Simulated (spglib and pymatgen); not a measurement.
Er(FeSi)2: one structure

```yaml
crystal:
  lattice:
    - [-1.93043, 1.93043, 4.89626]
    - [1.93043, -1.93043, 4.89626]
    - [1.93043, 1.93043, -4.89626]
  atoms:
    - { symbol: Er, position: [0.00000, 0.00000, 0.00000] }
    - { symbol: Fe, position: [0.75000, 0.25000, 0.50000] }
    - { symbol: Fe, position: [0.25000, 0.75000, 0.50000] }
    - { symbol: Si, position: [0.62733, 0.62733, 0.00000] }
    - { symbol: Si, position: [0.37267, 0.37267, 0.00000] }
```

**Question.** Give it as an XYZ file.

**Answer.** 
```xyz
5
Lattice="-1.9304 1.9304 4.8963 1.9304 -1.9304 4.8963 1.9304 1.9304 -4.8963" Properties=species:S:1:pos:R:3 pbc="T T T"
Er     0.0000     0.0000     0.0000
Fe     0.0000     1.9304     2.4481
Fe     1.9304     0.0000     2.4481
Si     0.0000     0.0000     6.1431
Si     0.0000     0.0000     3.6494
```

Coordinates from mp-5688 of the Materials Project (computed, not measured). Worked out with spglib and pymatgen to 0.01 Å.
